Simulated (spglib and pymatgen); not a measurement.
A powder of Fe7Mo6 is trigonal.

Simulated powder pattern, Cu Kα1, λ = 1.54056 Å (kinematic, ideal powder, no thermal factors, no anomalous dispersion; the 18 strongest lines at most, above 1 %, up to 2θ = 90°):

```json
[
 {"2θ (°)": "37.77", "I/Imax (%)": "90"},
 {"2θ (°)": "41.58", "I/Imax (%)": "70"},
 {"2θ (°)": "42.46", "I/Imax (%)": "19"},
 {"2θ (°)": "43.54", "I/Imax (%)": "100"},
 {"2θ (°)": "44.04", "I/Imax (%)": "39"},
 {"2θ (°)": "44.78", "I/Imax (%)": "55"},
 {"2θ (°)": "46.25", "I/Imax (%)": "23"},
 {"2θ (°)": "47.54", "I/Imax (%)": "35"},
 {"2θ (°)": "49.99", "I/Imax (%)": "16"},
 {"2θ (°)": "50.85", "I/Imax (%)": "14"},
 {"2θ (°)": "68.19", "I/Imax (%)": "15"},
 {"2θ (°)": "70.79", "I/Imax (%)": "27"},
 {"2θ (°)": "72.18", "I/Imax (%)": "21"},
 {"2θ (°)": "73.10", "I/Imax (%)": "24"},
 {"2θ (°)": "75.26", "I/Imax (%)": "11"},
 {"2θ (°)": "78.44", "I/Imax (%)": "17"},
 {"2θ (°)": "78.80", "I/Imax (%)": "9.2"},
 {"2θ (°)": "80.68", "I/Imax (%)": "32"}
]
```

Problem. Assign Miller indices and find the cell.

Solution. Centring R, a = b = 4.760 Å, c = 25.523 Å, α = β = 90.00°, γ = 120.00°. Lines: 37.77° (1 1 -2 0), 41.58° (1 0 -1 10), 42.46° (0 0 0 12), 43.54° (1 1 -2 6), 44.04° (0 2 -2 1), 44.78° (0 1 -1 11), 46.25° (0 2 -2 4), 47.54° (2 0 -2 5), 49.99° (1 1 -2 9), 50.85° (0 2 -2 7), 68.19° (3 0 -3 0), 70.79° (2 1 -3 10), 72.18° (0 3 -3 6)+(3 0 -3 6), 73.10° (1 2 -3 11), 75.26° (0 2 -2 16), 78.44° (1 1 -2 18), 78.80° (2 0 -2 17), 80.68° (2 2 -4 0). The structure behind the pattern has space group R-3m, hexagonal axes (No. 166); the lines alone need not fix it.

Structure: Materials Project mp-569594, relaxed with DFT. Analysis: spglib and pymatgen, 0.01 Å.
